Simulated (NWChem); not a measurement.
System: C2H3ClF2Si; SMILES C=C[Si](F)(F)Cl

```xyz
9

C     -0.7821    -2.5449    -0.0989
C     -0.6433    -1.4380     0.6588
Si     0.2872     0.0304     0.0454
F      0.8158    -0.2569    -1.4645
F      1.5990     0.3413     0.9515
Cl    -0.8573     1.7362     0.0300
H     -0.3436    -2.6125    -1.1087
H     -1.3395    -3.4280     0.2571
H     -1.0997    -1.4009     1.6639
```
Atoms are numbered in this order, from 1.

Results from NWChem. All runs use the structure optimised with PBE-D3(BJ)/def2-SVP. Level: M06-2X/def2-SVP with SMD (1 M gas to 1 M solution), gas-phase geometry. Reactions with the solvent are ignored.

Problem. Order these by “cavity-dispersion-structure term (kcal/mol)”, lowest first: water; cyclohexanone; 2-propanol.

Solution. 2-propanol (0.2), cyclohexanone (0.7), water (4.3)
